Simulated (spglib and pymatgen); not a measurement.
An unreduced description of a crystal follows.

```yaml
crystal:
  lattice:
    - [-3.38465, 2.83782, 0.17751]
    - [-3.98391, 0.82000, 18.79165]
    - [-1.25667, 4.24845, 18.20133]
  atoms:
    - { symbol: Ce, position: [0.05972, 0.87705, 0.94600] }
    - { symbol: Ce, position: [0.83824, 0.37705, 0.16748] }
    - { symbol: Ce, position: [0.11354, 0.15235, 0.89218] }
    - { symbol: Ce, position: [0.33502, 0.65235, 0.67070] }
    - { symbol: Sb, position: [0.78413, 0.14802, 0.22159] }
    - { symbol: Sb, position: [0.20798, 0.38605, 0.29774] }
    - { symbol: Sb, position: [0.70798, 0.88605, 0.79774] }
    - { symbol: Sb, position: [0.65577, 0.64802, 0.34995] }
    - { symbol: Sb, position: [0.38913, 0.88138, 0.61659] }
    - { symbol: Sb, position: [0.51749, 0.38138, 0.48823] }
    - { symbol: Sb, position: [0.96528, 0.64335, 0.54044] }
    - { symbol: Sb, position: [0.46528, 0.14335, 0.04044] }
```

### Question
Determine the space group and list the independent atoms.

### Answer
Orthorhombic, point group mmm, Pearson symbol oS24; the primitive cell holds 12 atoms. Sites, in one of the equivalent choices of origin:

Space group Cmce (No. 64); a = 6.3142 Å, b = 6.1882 Å, c = 18.2037 Å, α = β = γ = 90.00°

```csv
atom,site,symmetry,x,y,z
Ce,8f,m..,0.0000,0.1377,0.3893
Sb,8f,m..,0.0000,0.1333,0.0642
Sb,8e,.2.,0.2500,0.3787,0.2500
```

The structure is the DFT-relaxed one (GGA, GGA+U or r2SCAN) of Materials Project entry mp-1102986. Worked out with spglib and pymatgen to 0.01 Å.
